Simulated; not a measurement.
A user runs the unnamed code on CrCl2 (P4_2/mnm, 6 atoms in the cell) and asks whether the run is sound. The aim is a self-consistent single point with DFT, PBEsol, plane waves, default PAW files made with PBE.

This input was run:

Input for the unnamed code:
```yaml
crystal:
  lattice:
    - [5.857389, 0.000000, 0.000000]
    - [0.000000, 5.857389, 0.000000]
    - [0.000000, 0.000000, 3.772188]
  atoms:
    - { symbol: Cr, position_ang: [0.000000, 0.000000, 0.000000], spin: 3.0 }
    - { symbol: Cr, position_ang: [2.928695, 2.928695, 1.886094], spin: 3.0 }
    - { symbol: Cl, position_ang: [1.786269, 1.786269, 0.000000] }
    - { symbol: Cl, position_ang: [4.714964, 1.142425, 1.886094] }
    - { symbol: Cl, position_ang: [1.142425, 4.714964, 1.886094] }
    - { symbol: Cl, position_ang: [4.071120, 4.071120, 0.000000] }
basis:
  ecutwfc: 105.0
kpoints:
  mp_grid: { grid: [5, 5, 8] }
hamiltonian:
  xc: pbesol
  pseudopotentials: { kind: paw }
magnetization:
  spin_polarized: true
scf:
  occupations: { method: fermi_dirac, width: 0.1 }
output:
  forces: true
  eigenvalues: true
  stress: true
```

Output, abridged:

```
   [... lines left out ...]
Bands: 38, of which v1, the nominal top of the filled ones, is band 28 counted from 1 (27 counted from 0)
Symmetry: 16 space group operations
Space group: P42/mnm (ITA 136), of the structure as read, at distance tolerance 5.1e-5 Å
Magnetic group: BNS 136.495 (UNI 1155), of the structure as read, at distance tolerance 5.1e-5 Å
k-points: 30 of 200
PAW frozen core: Cr, regenerated for the run's functional, and the local potential with it
PAW frozen core: Cl, regenerated for the run's functional, and the local potential with it
Initial density: superposition of atomic densities (chi_scale 0.1, normalization cell, long waves kept (reshape's long-wave potential 0.01 eV rms))
Starting moments: Σ|m| = 6 μB on 2 of 6 sites
Initial wavefunctions: pseudopotential atomic-orbital guess
Eigensolver: davidson
Functional: x = pbesol(κ = 0.804, μ = 0.12345679012345678), c = pbesol(β = 0.046)
SCF iter   1: F=—  HF=-10751.829933 eV  |F-HF|=—  |Δ(HF+E_count)|=         —  Δρ=3.08e-1 (↑3.08e-1 ↓1.61e-1)  dr2=1.78e2  dr2_m=7.85e0  M=3.610 μB ∫|m|=3.743 μB  β_m=0.30  ethr=3.10e-3  ⟨swp⟩=6.2  Hψ=8434  notcnv=0
Mixer restart at iter 1: flushing history
all-band conjugate gradients solve this SCF's bands
preconditioner: auto → Kerker (q_TF=auto, 2.373 Å⁻¹)
   [... lines left out ...]
SCF iter  13: F=—  HF=-10628.229483 eV  |F-HF|=—  |Δ(HF+E_count)|=   4.15e-8  Δρ=1.30e-6 (↑1.30e-6 ↓1.30e-6)  dr2=9.91e-9  dr2_m=6.20e-11  M=0.000 μB ∫|m|=0.000 μB  β_m=1.00  ethr=7.00e-11  ⟨swp⟩=1.8  Hψ=2891  notcnv=0  defer=31
SCF iter  14: F=-10628.229483 eV  HF=-10628.229483 eV  |F-HF|=2.00e-10  |Δ(HF+E_count)|=   4.04e-9  Δρ=3.45e-7 (↑3.45e-7 ↓2.84e-7)  dr2=4.39e-10  dr2_m=6.94e-12  M=-0.000 μB ∫|m|=0.000 μB  ethr=1.77e-11  ⟨swp⟩=3.7  Hψ=6734  notcnv=0
SCF 1 converged in 14 iterations: F = -10628.229483 eV  dr2 = 4.39e-10
Crystal: 6 atoms, lattice volume = 129.420 Å³
Symmetry: 8 space group operations
k-points: 45 of 200
Initial density: read from a saved state, or passed on in memory by an earlier SCF of this step, an earlier step, the calling program or the single point that …
Starting moments: Σ|m| = 6 μB on 2 of 6 sites; this step starts from the density that it was given
Initial wavefunctions: those read from a saved state, or passed on in memory by an earlier step or the calling program
iter 1 solved again at ethr=1.00e-12 eV; its pass at ethr=1.79e-6 eV (dr2=4.38e-10 eV) is discarded
   [... lines left out ...]
preconditioner: auto → Kerker (q_TF=auto, 2.373 Å⁻¹)
spin=Collinear: Kerker preconditioning applied to the charge; magnetization (m = ρ↑ − ρ↓) channel mixes plain (no charge-response kernel on spin).
Crystal: 6 atoms, lattice volume = 129.420 Å³
preconditioner: auto → Kerker (q_TF=auto, 2.373 Å⁻¹)
spin=Collinear: Kerker preconditioning applied to the charge; magnetization (m = ρ↑ − ρ↓) channel mixes plain (no charge-response kernel on spin).
Crystal: 6 atoms, lattice volume = 129.420 Å³
preconditioner: auto → Kerker (q_TF=auto, 2.373 Å⁻¹)
spin=Collinear: Kerker preconditioning applied to the charge; magnetization (m = ρ↑ − ρ↓) channel mixes plain (no charge-response kernel on spin).
WARN: the starting moments were not kept: the SCF closed with an absolute magnetisation of 8.9e-6 μB, where they sum to 6 μB in size (2 sites) …
Absolute magnetization: 0.0000 μB (∫|ρ↑−ρ↓|, with the PAW one-centre terms)
   [... lines left out ...]
  atom   6  Cl     0.42479497     0.42479497     0.00000000
--- Stress (GPa, compression-positive) ---
       30.687334       0.000000       0.000000
        0.000000      30.687334       0.000000
        0.000000       0.000000       9.202720
  P = ⅓ Tr σ = 23.5258 GPa (235.258 kbar)
  The stress holds the Pulay correction. Without it, at fixed plane waves, as pw.x and ABINIT print it: P = -839.2201 GPa
```

Is this run sound? If not, what is wrong?

The run is not sound. The fault is a basis or grid far too coarse for these potentials. Far below the cutoff that the potentials were made for, the basis cannot represent the orbitals near the nuclei, and energies, forces and above all the stress go wrong. To fix it, restore the cutoff that the potentials need and check convergence. The run converged in 26 iterations without an error; against the sound input the free energy goes up by 53.1 eV/atom, the pressure goes from -2.54 to 23.53 GPa, the largest force goes from 0.066 to 0.601 eV/Å and the size of the net moment goes from 1.33 to 0.00 μB/atom. At a fixed set of plane waves, without the program's Pulay estimate, the pressure is -839.22 GPa against -2.56 GPa.

The sound input it was made from differs as follows (other fixes are possible):
```diff
-  ecutwfc: 105.0
+  ecutwfc: 420.0
```

With that input, the run converged in 10 iterations: free energy E − TS (on the zero of these files) -10946.6952 eV; Fermi level (on the code's own zero) 6.72 eV; pressure -2.54 GPa; largest force (vector length) 0.066 eV/Å; size of the cell's spin moment 8.00 μB (DFT, PBEsol, plane waves, default PAW files made with PBE).

On the sound input: the starting cell was generated: these elements placed on a structure prototype, without a prior relaxation; it need not be a known phase or ordering of this composition. The magnetic order is the one reached from the typed start; others were not searched systematically. The unnamed code's pressure includes its estimate of the finite-basis (Pulay) stress.
